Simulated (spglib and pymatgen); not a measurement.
**Li$_{6}$Br$_{3}$N structure problem**

```cif
data_Br6Li12N2
_chemical_formula_sum 'Li12 Br6 N2'
_space_group_name_H-M_alt 'C2/m'
_space_group_IT_number 12
_space_group_name_Hall '-C 2y'
_cell_length_a 8.38706
_cell_length_b 8.08332
_cell_length_c 6.81685
_cell_angle_alpha 90.000
_cell_angle_beta 124.064
_cell_angle_gamma 90.000
loop_
_space_group_symop_operation_xyz
  'x, y, z'
  '-x, -y, -z'
  '-x, y, -z'
  'x, -y, z'
  'x+1/2, y+1/2, z'
  '-x+1/2, -y+1/2, -z'
  '-x+1/2, y+1/2, -z'
  'x+1/2, -y+1/2, z'
loop_
_atom_site_label
_atom_site_type_symbol
_atom_site_symmetry_multiplicity
_atom_site_Wyckoff_symbol
_atom_site_fract_x
_atom_site_fract_y
_atom_site_fract_z
_atom_site_occupancy
Li1 Li 4 i 0.14516 0.00000 0.85533 1
Li2 Li 8 j 0.14566 0.17665 0.22558 1
Br1 Br 4 h 0.50000 0.26740 0.50000 1
Br2 Br 2 b 0.00000 0.50000 0.00000 1
N1 N 2 a 0.00000 0.00000 0.00000 1
```

Q: List the strongest reflections for Fe Kα radiation (λ = 1.93735 Å).

A: Simulated powder pattern, Fe Kα, λ = 1.93735 Å (kinematic, ideal powder, no thermal factors, no anomalous dispersion; the 30 strongest lines at most, above 1 %, up to 2θ = 90°):

```json
[
 {"2θ (°)": "19.75", "I/Imax (%)": "8.8", "hkl": "(001)"},
 {"2θ (°)": "21.19", "I/Imax (%)": "6.0", "hkl": "(110)"},
 {"2θ (°)": "22.01", "I/Imax (%)": "27", "hkl": "(-1 1 1)"},
 {"2θ (°)": "27.73", "I/Imax (%)": "5.4", "hkl": "(020)"},
 {"2θ (°)": "32.38", "I/Imax (%)": "54", "hkl": "(200)"},
 {"2θ (°)": "34.28", "I/Imax (%)": "100", "hkl": "(021)"},
 {"2θ (°)": "34.57", "I/Imax (%)": "49", "hkl": "(-2 0 2)"},
 {"2θ (°)": "34.92", "I/Imax (%)": "9.2", "hkl": "(111)"},
 {"2θ (°)": "36.47", "I/Imax (%)": "4.8", "hkl": "(-1 1 2)"},
 {"2θ (°)": "38.93", "I/Imax (%)": "58", "hkl": "(-2 2 1)"},
 {"2θ (°)": "40.13", "I/Imax (%)": "27", "hkl": "(002)"},
 {"2θ (°)": "43.67", "I/Imax (%)": "6.5", "hkl": "(-3 1 1)"},
 {"2θ (°)": "45.36", "I/Imax (%)": "11", "hkl": "(130)"},
 {"2θ (°)": "54.94", "I/Imax (%)": "6.0", "hkl": "(-1 3 2)"},
 {"2θ (°)": "55.16", "I/Imax (%)": "15", "hkl": "(-4 0 2)"},
 {"2θ (°)": "55.70", "I/Imax (%)": "32", "hkl": "(221)+(-1 1 3)"},
 {"2θ (°)": "57.29", "I/Imax (%)": "10", "hkl": "(040)"},
 {"2θ (°)": "58.57", "I/Imax (%)": "22", "hkl": "(-2 2 3)"},
 {"2θ (°)": "61.46", "I/Imax (%)": "5.8", "hkl": "(-3 3 2)"},
 {"2θ (°)": "65.25", "I/Imax (%)": "16", "hkl": "(-4 2 1)"},
 {"2θ (°)": "66.75", "I/Imax (%)": "7.8", "hkl": "(202)"},
 {"2θ (°)": "67.36", "I/Imax (%)": "12", "hkl": "(240)"},
 {"2θ (°)": "67.79", "I/Imax (%)": "5.6", "hkl": "(400)"},
 {"2θ (°)": "67.89", "I/Imax (%)": "13", "hkl": "(-4 2 3)"},
 {"2θ (°)": "68.66", "I/Imax (%)": "11", "hkl": "(-2 4 2)"},
 {"2θ (°)": "69.18", "I/Imax (%)": "12", "hkl": "(023)"},
 {"2θ (°)": "70.63", "I/Imax (%)": "5.8", "hkl": "(-2 0 4)"},
 {"2θ (°)": "72.24", "I/Imax (%)": "11", "hkl": "(042)"},
 {"2θ (°)": "72.92", "I/Imax (%)": "5.5", "hkl": "(-4 0 4)"},
 {"2θ (°)": "83.59", "I/Imax (%)": "7.4", "hkl": "(-4 4 2)"}
]
```

Structure: Materials Project mp-34326, relaxed with DFT. Worked out with spglib and pymatgen to 0.01 Å.
